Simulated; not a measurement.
# Moving the knobs of a GW run on WSeS (2H monolayer (Janus))

A base run on WSeS (2H monolayer (Janus)), then changed inputs.

Main program and level: unnamed code; G0W0 on PBEsol, plane waves, PAW; PAW set soft_1.

## (1) Set-up

The cell holds 3 atoms: 1 W, 1 S and 1 Se. Its edges and angles: a = 3.207 Å, b = 3.207 Å, c = 29.700 Å, α = 90.0°, β = 90.0°, γ = 120.0°. Vacuum lies along c.

The structure was relaxed with PBEsol. The runs that relaxed it are not among those shown. Spin-orbit coupling is left out unless a step names it. The Coulomb interaction is cut off across the vacuum.

## (2) The base run: 6×6×1 mesh, 238 empty bands, screening to 54 eV, PAW set soft_1 files

Now the one-shot GW correction: screening in the RPA, then the self-energy of the levels asked for. This step takes PAW set soft_1 files.

Contents of input.yaml:

```yaml
crystal:
  lattice:
    - [3.2071974962, 0.0, 0.0]
    - [-1.6035987481, 2.7775145067, 0.0]
    - [0.0, 0.0, 29.7]
  atoms:
    - { symbol: W, position: [0.3333333333, 0.6666666667, 0.5029145149] }
    - { symbol: S, position: [0.6666666667, 0.3333333333, 0.5545391362] }
    - { symbol: Se, position: [0.6666666667, 0.3333333333, 0.4454608638] }
  periodic: [true, true, false]
kpoints:
  mp_grid: { grid: [6, 6, 1] }
hamiltonian:
  xc: pbesol
  pseudopotentials: { kind: paw, paw: { folder: soft_1 }, xc_functional: pbe }
scf:
  occupations: { method: fixed }
gw:
  n_empty_bands: 238
  ecut_chi: 54.0
  qp_bands: [v2, c2]
  qp_kpoints: band_edges
  screening: { model: contour_deformation }
```

Launch:

```bash
$ dft run input.yaml --threads 8 --pin off --max-ram 17510MiB --backend cpu --events-out ev --progress --plain --runs-dir out
```

Numbers of over 12 decimals in the logs are rounded to 6 here.

What it wrote:

```text
Engine: dft, x86_64-unknown-linux-gnu
Pseudopotentials: kind: paw
Pseudopotential: W, paw, valence charge 14, recommended cutoff 420 eV (normal), soft_1/W.paw
Pseudopotential: S, paw, valence charge 6, recommended cutoff 420 eV (normal), soft_1/S.paw
Pseudopotential: Se, paw, valence charge 16, recommended cutoff 420 eV (normal), soft_1/Se.paw
Functional definition: PBEsol
  exchange = pbesol_x
  correlation = pbesol_c
Crystal: 3 atoms, lattice volume = 264.569 Å³
Basis set: ecut = 420 eV, 5259 PW (Γ)
Bands: 22, of which v1, the nominal top of the filled ones, is band 18 counted from 1 (17 counted from 0)
Symmetry: 6 space group operations
Space group: P3m1 (ITA 156), of the structure as read, at distance tolerance 6.4e-5 Å
k-points: 7 of 36 (time reversal used)
Non-local potential: W, projectors of the file, l = 0: 3, l = 1: 2, l = 2: 2, l = 3: 1
Non-local potential: S, projectors of the file, l = 0: 2, l = 1: 2, l = 2: 1
Non-local potential: Se, projectors of the file, l = 0: 2, l = 1: 2, l = 2: 3, l = 3: 1
PAW form: soft (Blöchl's): semilocal exchange-correlation on the pseudo side does not see the compensation charge
PAW frozen core: W, regenerated for the run's functional, and the local potential with it (the file was generated under x = pbe(κ = 0.804, μ = 0.219515), c = pbe(β = 0.066725))
PAW frozen core: S, regenerated for the run's functional, and the local potential with it (the file was generated under x = pbe(κ = 0.804, μ = 0.219515), c = pbe(β = 0.066725))
PAW frozen core: Se, regenerated for the run's functional, and the local potential with it (the file was generated under x = pbe(κ = 0.804, μ = 0.219515), c = pbe(β = 0.066725))
PAW one-centre angular grid: W, 590 points (default); XC on 64 Gauss nodes
PAW one-centre angular grid: S, 110 points (default); XC on 64 Gauss nodes
PAW one-centre angular grid: Se, 590 points (default); XC on 64 Gauss nodes
Initial density: superposition of atomic densities (neutral atoms: chi_scale 0, normalization atom)
Initial wavefunctions: pseudopotential atomic-orbital guess
Functional: x = pbesol(κ = 0.804, μ = 0.123457), c = pbesol(β = 0.046)
SCF iter   1: F=—  HF=-16569.294649 eV  |F-HF|=—  |Δ(HF+E_count)|=         —  Δρ=1.82e-2  dr2=1.51e0  ethr=3.10e-3  ⟨swp⟩=7.1  Hψ=893  notcnv=0  defer=13
preconditioner: auto → Resta (q_TF=auto, 1.957 Å⁻¹)  ε∞=2.2  [insulator: Δε(μ)=1.761 eV  Ē_g=8.848 eV  n_scr=18 (ndim 8)  ℏωp=9.7 eV  f_vac=0.758  ε∞_Penn≈2.2  vacuum switching on, ρ_ref=5.7e-3 e/Å³]
SCF iter   2: F=—  HF=-16569.005881 eV  |F-HF|=—  |Δ(HF+E_count)|=   2.89e-1  Δρ=9.87e-3  dr2=1.11e0  ethr=3.10e-3  ⟨swp⟩=4.4  Hψ=352  notcnv=0  defer=14
[...]
SCF iter  11: F=-16568.884602 eV  HF=-16568.884602 eV  |F-HF|=1.76e-9  |Δ(HF+E_count)|=  6.55e-11  Δρ=1.46e-6  dr2=8.76e-9  ethr=2.78e-10  ⟨swp⟩=11.6  Hψ=858  notcnv=0
SCF 1 converged in 11 iterations: F = -16568.884602 eV  dr2 = 8.76e-9
[...]
NSCF: frozen V_eff on 7 k-points
G₀W₀ screening: q 1/7
[... further progress lines ...]
SCF converged after 11 iterations
Free energy (F): -16568.884602 eV
Harris-Foulkes:  -16568.884602 eV  (|F-HF|=1.76e-9)
Internal energy: -16568.884602 eV  (E = F + TS)
E sigma→0 (E₀):  -16568.884602 eV
Fermi energy:    -5.458432 eV
--- Per-component energies (eV) ---
  E_band       = -1144.081344
  E_kinetic    = 640.165283
  E_local      = -81549.664753  (includes V_loc(G=0)·N_el)
  E_nonlocal   = -340.661412
  E_hartree    = 40437.032036
  E_xc         = -439.316487
  E_vxc        = -405.126261  (∫ρ·V_xc dr)
  E_paw        = -11129.596656  (= ΣΔE_a)
  E_vpaw       = -362.839429  (= ΣTr[D̂ρ^β])
  E_aug_tail   = -0.000210  (compensation charges beyond the density's cutoff)
  E_ewald      = 35811.865338
  E_core_change = 1.292259  (= ΣΔE_core)
  E_smearing   = -0.000000  (= −TS)
  E_closure    = -0.000000  (closes the sum)
  Σ components = -16568.884602   (vs F -16568.884602, Δ=0.00e0)
--- Band table (eV; the first three rows and the last of 7) ---
  k-point 0: bands = [... 14 lower, -7.7577, -6.6825, -6.6825, -5.5976, -2.4180, -2.4180, -2.1468, -2.1468]
  k-point 1: bands = [... 14 lower, -7.9032, -7.1165, -6.8630, -5.8498, -3.2150, -2.6043, -2.6004, -1.7193]
  k-point 2: bands = [... 14 lower, -8.3705, -7.4558, -6.6950, -6.6431, -3.1248, -2.8990, -1.8471, -0.9433]
  k-point 6: bands = [... 14 lower, -9.2659, -8.7804, -7.8083, -5.4584, -3.6286, -2.3676, -1.5446, 0.0045]
--- G₀W₀: contour deformation, 6 samples at zero and on the imaginary axis and 2 off it, 36 q-points, 238 empty bands' worth ---
  eigenvalues of the whole cell's RPA ε∞ on this k-mesh (on a slab, of 1 + 4πα/V) = 1.1733, 3.9968, 3.9968; static W/v taken at q = 0 is 0.460889
  gw.qp_kpoints: band_edges: 7 of 7 stored k-points solved, in 1 pass; an edge of the gap read off the rows below is read off those points alone
    ik  band        ε_KS         Σx   Σc(E_QP)       V_xc       Z   E_QP_lin       E_QP  E_QP is
     0    17     -6.6825   -20.1253     1.5303   -18.6370  0.7380    -6.6406    -6.6406  root
     0    18     -5.5976   -18.0699     0.9992   -17.0423  0.7375    -5.6260    -5.6260  root
     0    19     -2.4180   -13.7723    -3.7666   -18.4033  0.7353    -1.5276    -1.5535  root
     0    20     -2.4180   -13.7723    -3.7666   -18.4033  0.7353    -1.5276    -1.5535  root
     1    17     -6.8630   -18.1809     2.0972   -15.8575  0.7396    -7.0906    -7.0892  root
     1    18     -5.8498   -18.7600     1.2168   -17.5399  0.7336    -5.8531    -5.8531  root
     1    19     -3.2150   -12.8185    -3.4176   -16.9782  0.7457    -2.4559    -2.4730  root
     1    20     -2.6043   -14.1561    -3.5714   -18.5363  0.7302    -1.7707    -1.7956  root
[...]
6    17     -7.8083   -19.6668     2.7573   -16.7016  0.7072    -8.0177    -8.0161  root
     6    18     -5.4584   -18.6414     0.6639   -18.0485  0.7400    -5.3875    -5.3874  root
     6    19     -3.6286   -15.6056    -3.4601   -19.9345  0.7388    -2.7377    -2.7598  root
     6    20     -2.3676   -12.4122    -3.9741   -17.1885  0.7412    -1.5432    -1.5654  root
```

Wall time 27 s (8 threads of AMD EPYC 9B14 (Zen 4), shared host); peak memory 3 GiB.

Reading the cycles: dr2 is the Hartree energy of the density residual (eV), the measure of convergence; HF is the Harris–Foulkes estimate of the energy, which meets the free energy F at convergence.

This step gave:

```
bands summed                                 : 256
plane waves in the screening matrix          : 209
q-points in the mesh                         : 36
G0W0 gap on the mesh                         : 2.488 eV
k of the valence top                         : 0.3333, 0.3333, 0
k of the conduction bottom                   : 0.1667, 0.1667, 0
starting gap on the mesh                     : 1.825 eV
Z at the valence top                         : 0.7400
Z at the conduction bottom                   : 0.7469
least direct G0W0 gap on the computed points : 2.628 eV
```

The gap on the mesh goes from 1.83 eV to 2.49 eV, a correction of +0.66 eV. Between the two edge states, bare exchange in place of the xc potential would open the gap by 4.65 eV, and correlation takes back 3.99 eV.

## (3) Variant: frequency model

Changes to input.yaml since step 2:

```diff
@@ -22,2 +22,2 @@
   qp_kpoints: band_edges
-  screening: { model: contour_deformation }
+  screening: { model: godby_needs }
```

What it wrote:

```text
[...]
Crystal: 3 atoms, lattice volume = 264.569 Å³
Basis set: ecut = 420 eV, 5259 PW (Γ)
Bands: 22, of which v1, the nominal top of the filled ones, is band 18 counted from 1 (17 counted from 0)
Symmetry: 6 space group operations
[...]
k-points: 7 of 36 (time reversal used)
[...]
SCF iter   1: F=—  HF=-16569.294649 eV  |F-HF|=—  |Δ(HF+E_count)|=         —  Δρ=1.82e-2  dr2=1.51e0  ethr=3.10e-3  ⟨swp⟩=7.1  Hψ=893  notcnv=0  defer=13
[...]
SCF iter  11: F=-16568.884602 eV  HF=-16568.884602 eV  |F-HF|=1.76e-9  |Δ(HF+E_count)|=  6.55e-11  Δρ=1.46e-6  dr2=8.76e-9  ethr=2.78e-10  ⟨swp⟩=11.6  Hψ=858  notcnv=0
SCF 1 converged in 11 iterations: F = -16568.884602 eV  dr2 = 8.76e-9
[...]
NSCF: frozen V_eff on 7 k-points
G₀W₀ screening: q 1/7
[... further progress lines ...]
SCF converged after 11 iterations
Free energy (F): -16568.884602 eV
[...]
Internal energy: -16568.884602 eV  (E = F + TS)
E sigma→0 (E₀):  -16568.884602 eV
Fermi energy:    -5.458432 eV
[...]
--- Band table (eV; the first three rows and the last of 7) ---
  k-point 0: bands = [... 14 lower, -7.7577, -6.6825, -6.6825, -5.5976, -2.4180, -2.4180, -2.1468, -2.1468]
  k-point 1: bands = [... 14 lower, -7.9032, -7.1165, -6.8630, -5.8498, -3.2150, -2.6043, -2.6004, -1.7193]
  k-point 2: bands = [... 14 lower, -8.3705, -7.4558, -6.6950, -6.6431, -3.1248, -2.8990, -1.8471, -0.9433]
  k-point 6: bands = [... 14 lower, -9.2659, -8.7804, -7.8083, -5.4584, -3.6286, -2.3676, -1.5446, 0.0045]
--- G₀W₀: ω_p = 35.3056 eV, 36 q-points, 238 empty bands' worth ---
[...]
GN-PPA: 988270/2072821 pairs with Re ω̃² < 0 across q-mesh
[...]
0    17     -6.6825   -20.1253     1.4964   -18.6370  0.7895    -6.6744    -6.6744  root
     0    18     -5.5976   -18.0699     0.9427   -17.0423  0.7924    -5.6826    -5.6825  root
     0    19     -2.4180   -13.7723    -3.6919   -18.4033  0.7893    -1.4727    -1.4788  root
     0    20     -2.4180   -13.7723    -3.6919   -18.4033  0.7893    -1.4727    -1.4788  root
     1    17     -6.8630   -18.1809     2.0503   -15.8575  0.7903    -7.1366    -7.1361  root
     1    18     -5.8498   -18.7600     1.1620   -17.5399  0.7888    -5.9079    -5.9079  root
     1    19     -3.2150   -12.8185    -3.3689   -16.9782  0.7987    -2.4200    -2.4242  root
     1    20     -2.6043   -14.1561    -3.4748   -18.5363  0.7890    -1.6933    -1.6990  root
[...]
6    17     -7.8083   -19.6668     2.6764   -16.7016  0.7783    -8.0977    -8.0970  root
     6    18     -5.4584   -18.6414     0.6098   -18.0485  0.7912    -5.4415    -5.4415  root
     6    19     -3.6286   -15.6056    -3.3923   -19.9345  0.7939    -2.6868    -2.6920  root
     6    20     -2.3676   -12.4122    -3.9263   -17.1885  0.7974    -1.5123    -1.5177  root
```

Elapsed: 23 s, on 8 threads; peak memory 3 GiB.

The G0W0 gap on the mesh is 2.573 eV.

Against the base:

| setting | base | variant |
| --- | --- | --- |
| frequency model | contour deformation | plasmon pole |

| quantity | variant | base |
| --- | --- | --- |
| starting gap on the mesh | 1.825 | 1.825 |
| G0W0 gap on the mesh | 2.573 | 2.488 |
| least direct G0W0 gap on the computed points | 2.749 | 2.628 |
| Z at the valence top | 0.791 | 0.740 |
| Z at the conduction bottom | 0.798 | 0.747 |

## (4) Summary of results

```yaml
base: 2.49 eV, 27 s
frequency_model: 2.57 eV, 23 s
```

**Reading.** Frequency model: the gap moves by +0.09 eV. All runs here use a coarse mesh and modest cutoffs; they test settings and are not final values. The mesh in the plane is coarse for a sheet; gap and any exciton binding can still move on denser ones. The many-body steps are scalar-relativistic: spin-orbit coupling is not in them.

[Paths, hosts, dates, memory and timing lines, banners, echoed tables and standing remarks are left out of the program output.]

[Logs are printed without paths, hosts, clocks, repeated set-up lines and the standing remarks that a program may print on its own settings, such as how far it seeks lower states.]

[Runs of the session that timed out or met a known fault of the program may be left out.]

[Cells called generated may have been cut or substituted from an entry of the Crystallography Open Database or the Materials Project.]

[Hosts, paths, dates, database ids (printed as entryN), source tags and the programs' standing remarks are cut or masked in the printed files.]
